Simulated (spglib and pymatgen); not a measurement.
```
CELL_PARAMETERS angstrom
      8.93969     0.00000     0.00000
      0.00000     7.50673     0.00000
     -3.60077     0.00000    12.67225
ATOMIC_POSITIONS crystal
  In 0.00000 0.89105 0.75000
  In 0.00000 0.10895 0.25000
  In 0.50000 0.41785 0.75000
  In 0.50000 0.58215 0.25000
  Ga 0.78291 0.71533 0.04696
  Ga 0.21709 0.28467 0.95304
  Ga 0.21709 0.71533 0.45304
  Ga 0.78291 0.28467 0.54696
  Br 0.34202 0.07412 0.87281
  Br 0.65798 0.92588 0.12719
  Br 0.65798 0.07412 0.62719
  Br 0.34202 0.92588 0.37281
  Br 0.28581 0.42995 0.41064
  Br 0.71419 0.57005 0.58936
  Br 0.71419 0.42995 0.08936
  Br 0.28581 0.57005 0.91064
  Br 0.69869 0.75731 0.86291
  Br 0.30131 0.24269 0.13709
  Br 0.30131 0.75731 0.63709
  Br 0.69869 0.24269 0.36291
  Br 0.94901 0.23419 0.89586
  Br 0.05099 0.76581 0.10414
  Br 0.05099 0.23419 0.60414
  Br 0.94901 0.76581 0.39586
```

Task: Give the reciprocal lattice vectors (with 2π) and the volume of the Brillouin zone.

Result: rows in 1/Å:
```
0.7028  0.0000  0.1997
0.0000  0.8370  0.0000
0.0000  0.0000  0.4958
```

Zone volume 0.2917 Å⁻³.

Task: Reduce the Γ-centred 6×6×4 Monkhorst–Pack mesh by symmetry and time reversal: how many points are left?

Result: 56 of 144.

The structure is the DFT-relaxed one (GGA, GGA+U or r2SCAN) of Materials Project entry mp-541283. (spglib and pymatgen; tolerance 0.01 Å.)
